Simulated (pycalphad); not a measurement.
CALPHAD calculation (pycalphad, COST 507 light-alloy database (1999)), 1 atm. The data set is of 1999 and partly superseded.

Problem. How does the equilibrium phase assembly of Zr-1.17Sn (at.%) change on cooling from 2000 K to 500 K?

Solution. 
```csv
T (K),phases above,phases below
1172.4,bcc,bcc + hcp
1153.3,bcc + hcp,hcp
950.9,hcp,hcp + SNZR4
```
Changes were sought between steps of 50 K, so a narrower field can be missed. At the top of the range, 2000 K, the alloy is not yet fully liquid: it holds bcc.

Database names, with the compositions (at.%) that they take in these runs: SNZR4: Zr 80 Sn 20.
